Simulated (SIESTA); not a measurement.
**A self-consistent single point of SnSO₄ (P1, 24 atoms in the cell) with SIESTA**

Level of theory: SIESTA with LDA PW92, numerical atomic orbitals DZP, PseudoDojo LDA standard norm-conserving potentials (rewritten from UPF to PSML).

The input file:

```
# files in the folder: Sn.psml S.psml O.psml (PseudoDojo LDA standard)
SystemName  SnSO4
SystemLabel SnSO4

NumberOfAtoms                24
NumberOfSpecies              3
%block ChemicalSpeciesLabel
  1 50 Sn
  2 16 S
  3 8 O
%endblock ChemicalSpeciesLabel
LatticeConstant              1.0 Ang
%block LatticeVectors
     5.458290000    0.000000000    0.000000000
    -0.158147000    7.251266000    0.000000000
    -0.164578000   -0.017078000    9.142453000
%endblock LatticeVectors
AtomicCoordinatesFormat      Fractional
%block AtomicCoordinatesAndAtomicSpecies
     0.695226000    0.283184000    0.716211000  1
     0.304333000    0.718158000    0.286012000  1
     0.214830000    0.777272000    0.784083000  1
     0.783877000    0.223017000    0.216703000  1
     0.235008000    0.317397000    0.925807000  2
     0.766186000    0.683472000    0.073343000  2
     0.266091000    0.182966000    0.427215000  2
     0.731318000    0.822361000    0.573130000  2
     0.766311000    0.976518000    0.675090000  3
     0.228213000    0.022289000    0.326850000  3
     0.513177000    0.706535000    0.613890000  3
     0.495237000    0.289984000    0.381606000  3
     0.749098000    0.528141000    0.188798000  3
     0.256274000    0.474068000    0.814725000  3
     0.044084000    0.294986000    0.404185000  3
     0.954371000    0.698482000    0.594927000  3
     0.995262000    0.792493000    0.112739000  3
     0.005167000    0.205145000    0.891941000  3
     0.295109000    0.132351000    0.580507000  3
     0.701012000    0.872820000    0.416832000  3
     0.772380000    0.619306000    0.924211000  3
     0.221315000    0.379989000    0.076096000  3
     0.452295000    0.199859000    0.895898000  3
     0.553827000    0.799210000    0.099200000  3
%endblock AtomicCoordinatesAndAtomicSpecies

XC.functional                LDA
XC.authors                   PW92
PAO.BasisSize                DZP
PAO.EnergyShift              0.005 Ry
MeshCutoff                   300 Ry
%block kgrid.MonkhorstPack
    3   0   0  0.5
    0   3   0  0.5
    0   0   2  0.5
%endblock kgrid.MonkhorstPack
OccupationFunction           FD
ElectronicTemperature        10 K

MaxSCFIterations             150
SCF.Mixer.Method             Broyden
SCF.Mixer.Weight             0.25
SCF.Mixer.History            6
SCF.DM.Tolerance             1.0E-05
Diag.ParallelOverK           true
WriteForces                  true
```

Output, abridged:

```
reinit: Reading from file input.fdf

reinit: System Name: SnSO4
reinit: System Label: SnSO4

coor:   Atomic-coordinates input format  =     Fractional

siesta: Atomic coordinates (Bohr) and species
siesta:      6.86365   3.85733  12.37379  1        1
siesta:      2.83552   9.83162   4.94135  1        2
siesta:      1.73975  10.62558  13.54639  1        3
siesta:      7.95139   3.04899   3.74392  1        4
siesta:      2.04124   4.31938  15.99492  2        5
siesta:      7.67589   9.36319   1.26713  2        6
siesta:      2.55709   2.49338   7.38088  2        7
siesta:      7.11929  11.25024   9.90181  2        8
siesta:      7.40245  13.35935  11.66335  3        9
siesta:      2.24563   0.29488   5.64690  3       10
siesta:      4.89118   9.66177  10.60601  3       11
siesta:      4.90286   3.96131   6.59290  3       12
siesta:      7.51015   7.23097   3.26181  3       13
siesta:      2.24832   6.46982  14.07579  3       14
siesta:      0.24085   4.02912   6.98300  3       15
siesta:      9.45025   9.55203  10.27839  3       16
siesta:      9.99390  10.85582   1.94776  3       17
siesta:     -0.28541   2.78230  15.40983  3       18
siesta:      2.82386   1.79486  10.02926  3       19
siesta:      6.84023  11.94672   7.20149  3       20
siesta:      7.49433   8.45647  15.96735  3       21
siesta:      2.14556   5.20450   1.31469  3       22
siesta:      4.32692   2.70974  15.47819  3       23
siesta:      5.44285  10.94830   1.71385  3       24

siesta: System type = bulk

initatomlists: Number of atoms, orbitals, and projectors:     24   332   352

siesta: ******************** Simulation parameters ****************************
redata: Spin configuration                          = none
redata: Time-Reversal Symmetry                      = T
redata: Number of Atomic Species                    =        3
redata: Mesh Cutoff                                 =   300.0000 Ry
   [... lines left out ...]
diag: Parallel distribution                         =     1 x     1
diag: Used triangular part                          = Lower
diag: Absolute tolerance                            =  0.100E-15
diag: Orthogonalization factor                      =  0.100E-05
diag: Memory factor                                 =  1.0000

superc: Internal auxiliary supercell:     5 x     3 x     3  =      45
superc: Number of atoms, orbitals, and projectors:   1080  14940  15840

                        Single-point calculation

superc: Internal auxiliary supercell:     5 x     3 x     3  =      45
superc: Number of atoms, orbitals, and projectors:   1080  14940  15840

outcell: Unit cell vectors (Ang):
        5.458290    0.000000    0.000000
       -0.158147    7.251266    0.000000
       -0.164578   -0.017078    9.142453

outcell: Cell vector modules (Ang)   :    5.458290    7.252990    9.143950
outcell: Cell angles (23,13,12) (deg):     90.0845     91.0313     91.2494
outcell: Cell volume (Ang**3)        :    361.8538
new_DM -- step:     1
Initializing Density Matrix...

Attempting to read DM from file... Failed...
DM filled with atomic data:

InitMesh: MESH = 60 x 80 x 96 = 460800
InitMesh: Mesh cutoff (required, used) =   300.000   304.733 Ry

stepf: Fermi-Dirac step function
        iscf     Eharris(eV)        E_KS(eV)     FreeEng(eV)     dDmax    Ef(eV) dHmax(eV)
   scf:    1   -16788.960700   -16903.195611   -16903.195611  1.644571 -6.138209  6.722576
   scf:    2   -16944.279923   -16927.963303   -16927.963303  0.124276 -6.188569  2.667011
   scf:    3   -16931.903328   -16930.836778   -16930.836778  0.045784 -6.276674  1.181851
   scf:    4   -16931.025211   -16930.948303   -16930.948303  0.027892 -6.298404  0.356596
   scf:    5   -16930.969782   -16930.962058   -16930.962058  0.010974 -6.325877  0.050637
   scf:    6   -16930.964935   -16930.963717   -16930.963717  0.004328 -6.332911  0.018115
   scf:    7   -16930.964384   -16930.964081   -16930.964081  0.002074 -6.335686  0.008836
   scf:    8   -16930.964210   -16930.964152   -16930.964152  0.001069 -6.334513  0.003185
   scf:    9   -16930.964164   -16930.964158   -16930.964158  0.000336 -6.334045  0.001101
   scf:   10   -16930.964160   -16930.964159   -16930.964159  0.000084 -6.333905  0.000537
   scf:   11   -16930.964160   -16930.964159   -16930.964159  0.000040 -6.333829  0.000272
   scf:   12   -16930.964160   -16930.964160   -16930.964160  0.000023 -6.333790  0.000146
   scf:   13   -16930.964160   -16930.964160   -16930.964160  0.000011 -6.333769  0.000085
   scf:   14   -16930.964160   -16930.964160   -16930.964160  0.000005 -6.333755  0.000053
SCF Convergence by DM+H criterion
max |DM_out - DM_in|         :     0.0000052077
max |H_out - H_in|      (eV) :     0.0000530768
SCF cycle converged after 14 iterations

Using DM_out to compute the final energy and forces

siesta: E_KS(eV) =           -16930.9642

siesta: E_KS - E_eggbox =    -16930.9642

siesta: Atomic forces (eV/Ang):
     1    0.258475    0.304986   -0.311599
     2   -0.070165   -0.069976    0.214601
     3   -0.121768   -0.002788   -0.090937
   [... 21 lines left out ...]
   Tot   -0.004252   -0.004753   -0.000625
   Max    2.374917
   Res    0.792249    sqrt( Sum f_i^2 / 3N )
   Max    2.374917    constrained

Stress tensor Voigt[x,y,z,yz,xz,xy] (kbar):       37.28       19.13       24.33      -14.95        4.89        5.96
(Free)E + p*V (eV/cell)   -16937.0434
Target enthalpy (eV/cell)   -16930.9642

siesta: Program's energy decomposition (eV):
siesta: Ebs     =     -3045.060298
siesta: Eions   =     22035.806850
siesta: Ena     =      2621.358616
siesta: Ekin    =     10419.801948
siesta: Enl     =     -3465.636218
siesta: Eso     =         0.000000
siesta: Edftu   =         0.000000
siesta: DEna    =        26.899169
siesta: DUscf   =        10.788827
siesta: DUext   =         0.000000
siesta: Ex      =     -4097.200486
siesta: Ec      =      -411.169166
siesta: Exc     =     -4508.369651
siesta: Eharris =    -16930.964160
siesta: Etot    =    -16930.964160
siesta: FreeEng =    -16930.964160

siesta: Atomic forces (eV/Ang):
siesta:      1    0.258475    0.304986   -0.311599
siesta:      2   -0.070165   -0.069976    0.214601
siesta:      3   -0.121768   -0.002788   -0.090937
siesta:      4    0.063452   -0.105845   -0.363637
siesta:      5   -1.461320    0.352343   -1.278675
siesta:      6    2.018773   -1.313513    2.374917
siesta:      7    1.257019   -0.253186   -0.890267
siesta:      8    0.429771   -1.967172   -1.331882
siesta:      9    0.200759    1.516402    1.123180
siesta:     10    0.052135   -0.743862   -0.552149
siesta:     11   -0.939324   -0.335675    0.405798
siesta:     12   -0.477840    0.188390    0.266164
siesta:     13   -0.211320    0.370401   -0.543404
siesta:     14    0.056006   -0.298896    0.117638
siesta:     15   -0.781831    1.169510    0.123996
siesta:     16   -0.081428    0.498340   -0.129565
siesta:     17    0.331812    0.241884   -0.217057
siesta:     18   -0.055893   -0.040612   -0.374526
siesta:     19    0.124393   -0.252077    1.183293
siesta:     20    0.242813    0.206790    0.250292
siesta:     21    0.033921   -0.576644   -1.564044
siesta:     22    0.535113    0.361057    0.991854
siesta:     23    0.485511   -0.556179    0.537854
siesta:     24   -1.893315    1.301571    0.057531
siesta: ----------------------------------------
siesta:    Tot   -0.004252   -0.004753   -0.000625

siesta: Stress tensor (static) (eV/Ang**3):
siesta:     0.023269    0.003720    0.003054
siesta:     0.003720    0.011943   -0.009332
siesta:     0.003054   -0.009332    0.015188

siesta: Cell volume =        361.853835 Ang**3

siesta: Pressure (static):
siesta:                Solid            Molecule  Units
siesta:          -0.00018298         -0.00010457  Ry/Bohr**3
siesta:          -0.01680022         -0.00960144  eV/Ang**3
siesta:         -26.91692598        -15.38320454  kBar
```

The run converged in 14 iterations.

The starting cell comes from a database of computed structures (which also holds hypothetical and non-ambient phases and stackings), without a prior relaxation at this level. Its atoms were displaced at random from the sites of space group no. 2. Values carry the incompleteness of an atom-centred basis. Forces in this geometry exceed 1 eV/Å.

Cost on one core of a shared machine: roughly 2 min.
